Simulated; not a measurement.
Input and output of a relaxation of cell and atoms for CdS (P1, 2 atoms in the cell).

Level of theory: PBE (plane waves, PAW).

```
CdS
1.0
    0.00000     2.94295     2.94295
    2.94295     0.00000     2.94295
    2.94295     2.94295     0.00000
Cd S
1 1
Cartesian
  0.00106  -0.02241  -0.00911
  1.47042   1.49389   1.48059
```

Reference input (self-consistent single point, DFT, PBE, plane waves, default PAW files): basis.ecutwfc = 420 eV; kpoints.mp_grid.grid = 7 7 7; hamiltonian.xc = pbe; hamiltonian.pseudopotentials = {kind: paw} (the program's default PAW files); scf.occupations.method = fermi_dirac; scf.occupations.width = 0.05 eV. This run's input differs from it in these lines:

```diff
@@ -18,2 +18,4 @@
   occupations: { method: fermi_dirac, width: 0.05 }
+relax:
+  cell: {}
 output:
```

The program printed (abridged):

```
   [... SCF lines of the steps left out ...]
relax step   1: F+E_penalty+E_count = -9157.81873351 eV  Δ(F+E_penalty+E_count) = +0.000e0 eV  max|allowed force component| = 2.079e-1 eV/Å  Δτ_max = 0.0000 Å  P = +1.212 GPa  Ω = 50.978 Å³  (6 SCF iters, dr2 threshold 1.00e-7 eV, accepted)
relax step   2: F+E_penalty+E_count = -9157.82676735 eV  Δ(F+E_penalty+E_count) = -8.034e-3 eV  max|allowed force component| = 8.412e-2 eV/Å  Δτ_max = 0.0125 Å  P = +0.065 GPa  Ω = 51.990 Å³  energy of the carried Pulay correction = -2.224e-4 eV  (5 [...]
   [... lines left out ...]
relax step   4: F+E_penalty+E_count = -9157.82775047 eV  Δ(F+E_penalty+E_count) = -2.929e-5 eV  max|allowed force component| = 1.696e-4 eV/Å  Δτ_max = 0.0019 Å  P = +0.000 GPa  Ω = 52.047 Å³  energy of the carried Pulay correction = -2.348e-4 eV  (4 [...]
relax step   5: F+E_penalty+E_count = -9157.82795568 eV  Δ(F+E_penalty+E_count) = -2.052e-4 eV  max|allowed force component| = 1.907e-4 eV/Å  Δτ_max = 0.0000 Å  P = -0.002 GPa  Ω = 52.047 Å³  stress off target by 4.27e-3 GPa  SCF on the basis [...]
basis re-selected at this cell: Δ(F+E_penalty+E_count) = -2.052e-4 eV, ΔP = -0.002 GPa vs the last step
Free energy (F): -9157.827956 eV
Internal energy: -9157.827955 eV  (E = F + TS)
E sigma→0 (E₀):  -9157.827955 eV
Entropy (-TS):   -0.000000 eV (-0.000 meV/atom)
Fermi energy:    6.809069 eV
--- Forces (eV/Å), atoms counted from 1 ---
  atom   1  Cd    -0.00011579     0.00019075     0.00009402
  atom   2  S      0.00011578    -0.00019074    -0.00009401
--- Stress (GPa, compression-positive) ---
       -0.002705       0.000614       0.001732
        0.000614      -0.000456       0.000844
        0.001732       0.000844      -0.002340
  P = ⅓ Tr σ = -0.0018 GPa (-0.018 kbar)
   [... lines left out ...]
  cell:  # Å, volume = 52.0465 Å³
    - [-0.00019681997693992993, 2.9631478718610897, 2.9634325900434684]
    - [2.963370104356691, -7.925045981798462e-5, 2.9633150205263465]
    - [2.9634554945295517, 2.9631156925168285, -0.00016464063267854968]
  atoms:
    - { symbol: Cd, position: [-1.9959184650473222e-5, 8.496484342010405e-6, -7.207782477649413e-6] }
    - { symbol: S, position: [0.2500199591846505, 0.249991503515658, 0.25000720778247765] }
```

The run converged. 

Summary of the result:
Free energy E − TS (on the zero of these files): -9157.8280 eV
Gap on the k-point mesh: 1.04 eV
Pressure: 0.00 GPa
Final cell: a = c = 4.1907 Å, b = 4.1908 Å, α = γ = 60.00°, β = 60.01°
Final volume per atom: 26.02 Å³
Relaxation steps: 5

The starting cell comes from a database of computed structures (which also holds hypothetical and non-ambient phases and stackings), without a prior relaxation at this level. Its atoms were displaced at random from the sites of space group no. 216. The program's pressure includes its estimate of the finite-basis (Pulay) stress.

Cost on one core of a shared machine: roughly 70 s.

Keys are those of the program.
